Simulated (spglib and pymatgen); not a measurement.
Space group P6₃/mmc (No. 194); a = b = 4.7984 Å, c = 7.5028 Å, α = β = 90.00°, γ = 120.00°

```json
[
 {"atom": "Ti", "site": "4f", "symmetry": "3m.", "x": "0.6667", "y": "0.3333", "z": "0.0585"},
 {"atom": "Si", "site": "2a", "symmetry": "-3m.", "x": "0.0000", "y": "0.0000", "z": "0.0000"},
 {"atom": "Ni", "site": "6h", "symmetry": "mm2", "x": "0.1699", "y": "0.3397", "z": "0.2500"}
]
```

**Question.** Describe the stacking of atomic layers parallel to (110) and the surface mesh of an ideal cut.

**Answer.** Surface mesh 7.503 Å × 8.311 Å, angle 90.0°, area 62.36 Å². The stacking repeats (up to a lateral shift) every 2.399 Å. Layers (atoms within 0.1 Å grouped), per mesh:

```csv
layer,height (Å),atoms,gap to next (Å)
1,0.02,Ni4,1.20
2,1.22,Ni2 Ti4 Si2,1.20
```

Structure: Materials Project mp-1208276, relaxed with DFT. By spglib and pymatgen, symprec 0.01 Å.
